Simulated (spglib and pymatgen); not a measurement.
# LaSi2Ni: one structure

LaSi2Ni: orthorhombic, a = 4.2298 Å, b = 16.6191 Å, c = 4.0898 Å, α = 90.00°, β = 90.00°, γ = 90.00°.

Problem. Give the spacings of the planes (320) and (-1 0 3) and the angle between them.

Solution. d(320) = 1.390 Å, d(-1 0 3) = 1.298 Å, angle between normals 107.6°; both lie in the zone [6 -9 2].

Problem. Give the spacings of the planes (331) and (-1 3 1) and the angle between them.

Solution. d(331) = 1.296 Å, d(-1 3 1) = 2.597 Å, angle between normals 104.7°; both lie in the zone [0 -1 3].

Problem. Compute d for (2 1 -2) and (3 -1 1) and their interplanar angle.

Solution. d(2 1 -2) = 1.464 Å, d(3 -1 1) = 1.329 Å, angle between normals 65.6°; both lie in the zone [-1 -8 -5].

Structure: Materials Project mp-1079037, relaxed with DFT. Analysis: spglib and pymatgen, 0.01 Å.
